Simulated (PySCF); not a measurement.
Gas-phase reaction: 2 H3SiPH2 → 2 PH3 + SiH4 + Si

Method: PySCF energies (xtb for GFN2) plus ideal-gas RRHO corrections (1 bar). † marks an energy on the PBE0/def2-TZVP geometry and frequencies; other levels use their own. MP2 and CCSD(T) freeze the core. 6-31G* has spherical d functions here. Open shells (unrestricted): Si (multiplicity 3, electronic degeneracy 9); the rest are closed-shell singlets. GFN2 has no spin-polarisation term. Spin-orbit splitting is ignored; it lowers the true energy and changes the entropy of Si. B3LYP is the form with VWN-RPA correlation. MP2 isn't extrapolated to the basis-set limit; its ΔH°(298 K) is 393.6 kJ in def2-SVP and 430.3 kJ in def2-TZVPP. CCSD(T) isn't extrapolated to the basis-set limit; its ΔH°(298 K) is 373.6 kJ in def2-SVP and 411.8 kJ in def2-TZVPP. The harmonic model lacks anharmonicity and excited electronic states, which grow with temperature; levels with a mode under 35 cm⁻¹ are left out. Internal rotation in H3SiPH2 is treated as a harmonic vibration of one conformer, which makes the entropy rough.

| level | ΔE electronic, kJ | ΔH°(298 K), kJ | ΔS°(298 K), J/K | ΔG°(1000 K), kJ |
|---|---|---|---|---|
| B3LYP/6-31G* | 403 | 398 | 235 | 171 |
| CCSD(T)/def2-SVP† | 379 | 374 | 234 | 147 |
| CCSD(T)/def2-TZVPP† | 417 | 412 | 234 | 185 |
| GFN2-xTB | 486 | 483 | 226 | 267 |
| HF/6-31G* | 307 | 301 | 238 | 70 |
| M06-2X/def2-TZVP† | 440 | 435 | 234 | 208 |
| MP2/def2-TZVPP† | 435 | 430 | 234 | 204 |
| PBE0/def2-TZVP | 446 | 441 | 234 | 215 |
| r2SCAN/def2-TZVP† | 454 | 449 | 234 | 223 |
ΔH° is lowest at HF/6-31G* and highest at GFN2-xTB. No reference value is set beside these.
